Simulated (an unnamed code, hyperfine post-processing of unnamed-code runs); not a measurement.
**Fermi-contact shifts in Li2CrO2**

Wanted: contact shifts and dipolar anisotropies of 7Li and 17O in paramagnetic Li2CrO2 at 340 K.

Main program and level: unnamed code; DFT, PBEsol+U, plane-wave PAW, default files (PAW set soft_2), collinear spin, scalar-relativistic.

This is a report of a sequence of runs, with most program output left out.

In doubt: where a d or f shell is part filled, a hybrid can land on a higher state (unnamed code), so the values of those runs are not to be relied on.

## 1. The structure

The structure is orthorhombic, space group Immm (No. 71). Conventional cell: a = 2.956 Å, b = 3.680 Å, c = 9.778 Å, α = 90.00°, β = 90.00°, γ = 90.00°. Nearest to Cr lie 4 O at 2.04 Å. Nearest to O lie 4 Li at 1.98 to 2.01 Å and 2 Cr at 2.04 Å. Nearest to Li lie 4 O at 1.98 to 2.01 Å. Farther neighbours and most contacts between anions are not listed.

The cell is a computed entry of the Materials Project; it need not be the form that is stable at ambient conditions. The run's cell holds 10 atoms, a multiple of the primitive cell, so that one ion can be reversed against another. The atoms were relaxed beforehand at this level of theory at fixed cell, with all moments parallel.

## 2. All moments parallel

With all Cr moments parallel, the spin density at each nucleus is that of the fully magnetised paramagnet. A Hubbard U holds the open shell closer to the ion than the plain functional does, which changes how much spin reaches the ligands.

input.yaml

```yaml
crystal:
  lattice:
    - [5.911113, 0.0, 0.0]
    - [0.0, -3.680173, 0.0]
    - [-1.47777825, 1.8400865, -4.88920475]
  atoms:
    - { symbol: Cr, position: [0.0, 0.0, 0.0], spin: 4.0 }
    - { symbol: Cr, position: [0.5, 0.0, 0.0], spin: 4.0 }
    - { symbol: O, position: [0.1781145712, 0.8562294387, 0.7124588774] }
    - { symbol: O, position: [0.6781145712, 0.8562294387, 0.7124588774] }
    - { symbol: O, position: [0.3218854288, 0.1437705613, 0.2875411226] }
    - { symbol: O, position: [0.8218854288, 0.1437705613, 0.2875411226] }
    - { symbol: Li, position: [0.3586619936, 0.7173244235, 0.434648847] }
    - { symbol: Li, position: [0.8586619936, 0.7173244235, 0.434648847] }
    - { symbol: Li, position: [0.1413380064, 0.2826755765, 0.565351153] }
    - { symbol: Li, position: [0.6413380064, 0.2826755765, 0.565351153] }
magnetization:
  spin_polarized: true
kpoints:
  mp_grid: { grid: [4, 6, 6] }
scf:
  lower_state_search: "off"
  occupations: { method: fermi_dirac, width: 0.02 }
hamiltonian:
  xc: pbesol
  hubbard: [{ species: Cr, l: d, u_eff: 3.7 }]
output:
  efg:
    contact_densities: true
    quadrupole_moments_barn: { Cr: -0.15, O: -0.02558, Li: -0.0401 }
  forces: false
  write_density: true
  write_potential: true
  elf: true
  volumetric_format: npy
```

Started as:

```
$ dft run input.yaml --threads 4 --pin off --max-ram 8192MiB --backend cpu --events-out ev --progress --plain --runs-dir out
```

Elapsed: 8.3 s, on 4 threads of Arm Neoverse V2, shared host; peak memory 0.73 GiB; 31 s of CPU time.

The cell holds 8.00 μB on 2 Cr, so S = 2.00. The contact field is B = (2μ₀/3) μB ρ_s, 7.769 T for 1 e/Å³, and A_iso = γB/(2πS) sums over all ions. The valence part leaves out the polarisation of the shells that the files keep in the core (H has none; for Li and Na most or all inner electrons count as valence):

| site | atom | atoms in cell | links to Cr | field (T) | valence part (T) | A_iso (MHz) |
| --- | --- | --- | --- | --- | --- | --- |
| Li | 7 | 4 | 7 Cr through links of 86° (2), 105° (4) and 179° (2) | -0.0374 | -0.0366 | -0.310 |
| O | 3 | 4 | bonded to 2 Cr at 2.04 Å | -1.48 | -1.60 | 4.29 |

Spin density in the ac plane at fractional y = 0.000, with atoms of Cr within 0.2 Å of it.

Ten even steps from '0' (0.0 e/Å³) to '9' (4.7 e/Å³), each cell a mean:
```
6100001561000015
1000000110000001
0000000000000000
0000000000000000
0000000000000000
0000000000000000
0000000000000000
0000000000000000
0000000000000000
0000000000000000
0000000000000000
0000000000000000
4100000141000001
9410001694100016
```
Columns run along a (5.9 Å), rows up along c (5.4 Å). Atoms in or near the plane, at fractional coordinates: Cr at (0.00, 0.00), Cr at (0.50, 0.00).

## 3. Spin flips

Above the ordering point the moments are not free: their couplings set the Weiss constant, which scales every shift. Reversing one ion measures these couplings, and shows at once how much of each shift that ion sends.

Edit input.yaml of step 2 so:

```diff
@@ -6,4 +6,4 @@
   atoms:
-    - { symbol: Cr, position: [0.0, 0.0, 0.0], spin: 4.0 }
-    - { symbol: Cr, position: [0.5, 0.0, 0.0], spin: 4.0 }
+    - { symbol: Cr, position: [0.0, 0.0, 0.0], spin: -3.0 }
+    - { symbol: Cr, position: [0.5, 0.0, 0.0], spin: 3.0 }
     - { symbol: O, position: [0.1781145712, 0.8562294387, 0.7124588774] }
@@ -31,5 +31 @@
   forces: false
-  write_density: true
-  write_potential: true
-  elf: true
-  volumetric_format: npy
```

Elapsed: 4.5 s, on 4 threads; peak memory 0.7 GiB.

The parallel state has -9757.6500 eV at zero smearing. Each flip reverses one ion with all its periodic images. It gives an energy and, by half the change of the contact field, the share of that set of ions in each shift at 340 K (ppm; atoms of one site can get unlike shares):

| atom reversed | energy (eV) | change (meV) | Li | O |
| --- | --- | --- | --- | --- |
| Cr1 | -9757.7241 | -74.1 | -318 / 170 | -2950 / -2920 |

In mean-field theory Θ = ΔE (S + 1) / (6 S k_B): Θ = -215 K. Couplings between an ion and its own images are missing, but in this cell they lie beyond the nearest magnetic neighbours. Θ = 0 is used for the shifts.

## 4. Cost against result

Spin transfer to the ligands hangs on how far the functional delocalises the open shell, so other levels show how much the fields depend on it.

Contact fields (T) with all moments parallel; times on 4 threads of Arm Neoverse V2, shared host. PBE0 ran on a 3×4×4 mesh, against 4×6×6 for the first row. Each level takes the cutoff that its files ask for.

| level | moment (μB) | time | Li | O |
| --- | --- | --- | --- | --- |
| PBEsol +U Cr 3.7 eV | 8.00 | 8.3 s | -0.0374 | -1.48 |
| PBEsol +U Cr 2.5 eV | 8.00 | 8.9 s | -0.0221 | -0.997 |
| r2SCAN +U Cr 2 eV | 8.00 | 20 s | -0.114 | 0.281 |
| PBE0 (in doubt) | 8.00 | 55 s | -0.0481 | -0.101 |

## 5. Shifts at temperature

The shift is δ = B · g μB (S + 1) / (3 k_B (T − Θ)) with g = 2; at 340 K and Θ = 0 K one tesla gives 3951 ppm. The anisotropy is a sum over point dipoles on the Cr ions, scaled alike; on atoms bound to Cr, spin in their own p shell adds an anisotropy that this leaves out.

| site | nucleus | δ_iso (ppm) | with the calculated Θ | reduced anisotropy (ppm) | asymmetry |
| --- | --- | --- | --- | --- | --- |
| Li | 7Li | -148 | -91 | 1860 | 0.14 |
| O | 17O | -5870 | -3590 | -3120 | 0.01 |

The reduced anisotropy is δ_zz − δ_iso, with zz the principal value farthest from δ_iso. The Weiss constant adds its own doubt: exchange couplings from semilocal functionals with a U can miss even their sign, and a Θ lower by 100 K would lower every shift by 23 %.

7Li MAS at 2.35 T (38.9 MHz), 62.5 kHz, 340 K; contact and dipolar shift alone, no orbital or quadrupolar part; lines under 1.5 % of the strongest are left out. NMR lines, with heights relative to the strongest:

| position (ppm) | label | intensity |
| --- | --- | --- |
| -1755.0 | Li -1 | 11 |
| -147.8 | Li centre | 100 |
| 1459.3 | Li +1 | 8.0 |
| 3066.5 | Li +2 | 2.3 |

## 6. A run that failed

One trial run was spoilt on purpose (a cutoff far too low).

Edit input.yaml of step 3 so:

```diff
@@ -6,4 +6,4 @@
   atoms:
-    - { symbol: Cr, position: [0.0, 0.0, 0.0], spin: -3.0 }
-    - { symbol: Cr, position: [0.5, 0.0, 0.0], spin: 3.0 }
+    - { symbol: Cr, position: [0.0, 0.0, 0.0], spin: 4.0 }
+    - { symbol: Cr, position: [0.5, 0.0, 0.0], spin: 4.0 }
     - { symbol: O, position: [0.1781145712, 0.8562294387, 0.7124588774] }
@@ -23,2 +23,3 @@
   occupations: { method: fermi_dirac, width: 0.02 }
+  max_iter: 50
 hamiltonian:
@@ -30,2 +31,4 @@
     quadrupole_moments_barn: { Cr: -0.15, O: -0.02558, Li: -0.0401 }
-  forces: false
+  forces: true
+basis:
+  ecutwfc: 30
```

Elapsed: 0.53 s, on 4 threads; peak memory 0.2 GiB.

The program refused it. It gives no fields.

## 7. What came out

| Property | Result |
| --- | --- |
| spin of Cr | 2.00 |
| Weiss constant, mean field (rough, not used) | -215 K |
| 7Li contact shift at 340 K, Θ = 0 K | -148 ppm |
| 17O contact shift at 340 K, Θ = 0 K | -5870 ppm |

In words: At 340 K the Cr moments shift 7Li on Li by -148 ppm and 17O on O by -5870 ppm, scaled with a pure Curie law. No measured Weiss constant is at hand, and the one from single flips is too rough to scale with, so the shifts are given for a pure Curie law; the couplings found are strong, so their size is uncertain by a factor of two or more. The calculated Θ of -215 K would multiply them by 0.61. Over the levels shown that keep the moment and carry no mark, the field at Li runs from -0.114 T (r2SCAN +U Cr 2 eV) to -0.0221 T (PBEsol +U Cr 2.5 eV); among the sites in the table it changes sign at O. On O the levels differ even in sign, so neither size nor sign of that shift is settled. 1 further run of this session (trial settings, or flips that did not finish) is not shown. The shift of Li is negative: the spin density at the nucleus is opposite to the Cr moments, the mark of spin polarisation outweighing delocalisation. All this holds only well above the ordering temperature and the strongest exchange, neither of which is computed. The orbital (chemical) shift and the pseudocontact shift from g anisotropy are not included. For anions bound to the magnetic ion the point-dipole anisotropy lacks the spin in their own p orbitals, and their lines are broad and relax fast. The dipole sum is for a spherical crystallite; bulk susceptibility, which broadens real lines, and quadrupolar couplings are left out.

[Logs are printed without paths, hosts, clocks, repeated set-up lines and the standing remarks that a program may print on its own settings, such as how far it seeks lower states.]

[Hosts, paths, dates, database ids (printed as entryN), source tags and the programs' standing remarks are cut or masked in the printed files.]
